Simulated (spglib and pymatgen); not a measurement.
```cif
data_B4BaPt6
_chemical_formula_sum 'Ba1 B4 Pt6'
_space_group_name_H-M_alt 'P-3m1'
_space_group_IT_number 164
_space_group_name_Hall '-P 3 2"'
_cell_length_a 6.23869
_cell_length_b 6.23869
_cell_length_c 5.25031
_cell_angle_alpha 90.000
_cell_angle_beta 90.000
_cell_angle_gamma 120.000
loop_
_atom_site_label
_atom_site_type_symbol
_atom_site_symmetry_multiplicity
_atom_site_Wyckoff_symbol
_atom_site_fract_x
_atom_site_fract_y
_atom_site_fract_z
_atom_site_occupancy
Ba1 Ba 1 b 0.00000 0.00000 0.50000 1
B1 B 2 d 0.66667 0.33333 0.42186 1
B2 B 2 d 0.66667 0.33333 0.07625 1
Pt1 Pt 6 i 0.03791 0.51896 0.24846 1
```

### Question
Describe the stacking of atomic layers parallel to (100) and the surface mesh of an ideal cut.

### Answer
Surface mesh 5.250 Å × 6.239 Å, angle 90.0°, area 32.76 Å². The stacking repeats (up to a lateral shift) every 5.403 Å. Layers (atoms within 0.1 Å grouped), per mesh:

```csv
layer,height (Å),atoms,gap to next (Å)
1,0.00,B2,0.80
2,0.80,Pt2,0.20
3,1.00,Pt2,0.80
4,1.80,B2,1.60
5,3.40,Pt,0.20
6,3.60,Ba,0.20
7,3.81,Pt,1.60
```

Structure: Materials Project mp-1228679, relaxed with DFT. Analysis: spglib and pymatgen, 0.01 Å.
